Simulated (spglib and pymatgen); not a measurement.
Space group Imma (No. 74); a = 10.6878 Å, b = 13.6456 Å, c = 6.7226 Å, α = β = γ = 90.00°

```
atom  site  symmetry       x       y       z
----  ----  --------  ------  ------  ------
Ba      4e       mm2  0.0000  0.2500  0.3907
Fe      4a     2/m..  0.0000  0.0000  0.0000
Fe      8g       .2.  0.2500  0.6321  0.2500
P       8g       .2.  0.2500  0.0720  0.2500
P       4e       mm2  0.0000  0.7500  0.1042
O       8i       .m.  0.1172  0.7500  0.2422
O       8h       m..  0.0000  0.1564  0.0260
O      16j         1  0.1377  0.5009  0.2060
O      16j         1  0.2839  0.1343  0.0673
```

### Question
List the strongest reflections for Mo Kα radiation (λ = 0.71073 Å).

### Answer
Simulated powder pattern, Mo Kα, λ = 0.71073 Å (kinematic, ideal powder, no thermal factors, no anomalous dispersion; the 30 strongest lines at most, above 1 %, up to 2θ = 45°):

```csv
2θ (°),I/Imax (%),hkl
5.97,8.8,(020)
9.33,69,(121)
9.69,42,(220)
10.20,33,(211)
13.07,43,(112)
14.20,100,(240)
14.28,15,(321)
14.35,49,(202)
15.29,41,(400)
15.59,26,(132)
16.16,11,(051)
16.98,14,(312)
18.50,19,(013)
19.00,19,(332)
19.37,18,(161)
19.69,15,(152)
22.23,11,(361)
22.31,20,(451)
22.51,14,(352)
22.93,12,(512)
22.99,23,(442)
24.05,14,(080)
24.64,8.4,(172)
24.91,20,(253)
26.01,16,(640)+(163)
26.10,8.9,(602)
29.57,8.8,(424)
30.85,8.3,(800)
31.41,10,(444)
31.47,8.3,(264)
```

Coordinates from mp-1194498 of the Materials Project (computed, not measured). (spglib and pymatgen; tolerance 0.01 Å.)
